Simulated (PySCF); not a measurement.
Gas-phase reaction: BCl₃ + F₂ ⇌ BF₂ + 3 Cl

Computed with PySCF and rigid-rotor harmonic-oscillator thermochemistry at 1 bar. Table values come from the NASA 1993 polynomials. After a fit of one offset per element over all species, the range-separated, M06-2X, PBE0/def2-QZVP and CCSD(T)/def2-TZVPP enthalpies, where run, lie to one side of the table for BF₂ (+92 kJ/mol): a fault of the table's entry, another state or a shared error of the levels is possible; this was not checked at source. 6-31G* has spherical d functions here. Open shells (unrestricted): BF₂ (multiplicity 2), Cl (multiplicity 2); the rest are closed-shell singlets. Spin-orbit splitting is ignored; it lowers the true energy and changes the entropy of Cl. For this reaction the table lies outside the span of B3LYP, CCSD(T), M06-2X, MP2, PBE0, r2SCAN, ωB97M-V, ωB97X-V in their largest bases here; which side is off was not settled. The table's entry may be an old estimate for BF₂ (not checked at source).

HF/6-31G* gives ΔH°(298 K) = -76.7 kJ.

**Question.** What does PBE0/def2-TZVP give, and where does the table lie?

**Answer.** PBE0/def2-TZVP: 277.8 kJ. Table: 176.9 kJ.
